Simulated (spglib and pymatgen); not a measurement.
## Ce$_{5}$Ge$_{2}$Ru: a form to analyse

Space group Pnma (No. 62); a = 11.760 Å, b = 8.792 Å, c = 7.827 Å, α = 90.00°, β = 90.00°, γ = 90.00°

| atom | site | symmetry | x | y | z |
|---|---|---|---|---|---|
| Ce | 8d | 1 | 0.0675 | 0.0356 | 0.7004 |
| Ce | 4c | .m. | 0.4976 | 0.2500 | 0.4746 |
| Ce | 4c | .m. | 0.2051 | 0.7500 | 0.3694 |
| Ce | 4c | .m. | 0.2113 | 0.2500 | 0.3466 |
| Ge | 8d | 1 | 0.1730 | 0.5048 | 0.0781 |
| Ru | 4c | .m. | 0.4771 | 0.2500 | 0.0786 |

Primitive lattice vectors (Å):
```
11.7596   0.0000   0.0000
 0.0000   8.7918   0.0000
 0.0000   0.0000   7.8274
```

Compute the reciprocal basis b1, b2, b3 (a_i·b_j = 2π δ_ij).

rows in 1/Å:
```
0.5343  0.0000  0.0000
0.0000  0.7147  0.0000
0.0000  0.0000  0.8027
```

Zone volume 0.3065 Å⁻³.

Reduce the Γ-centred 4×4×6 Monkhorst–Pack mesh by symmetry and time reversal: how many points are left?

36 of 96.

Structure: Materials Project mp-21651, relaxed with DFT. (spglib and pymatgen; tolerance 0.01 Å.)
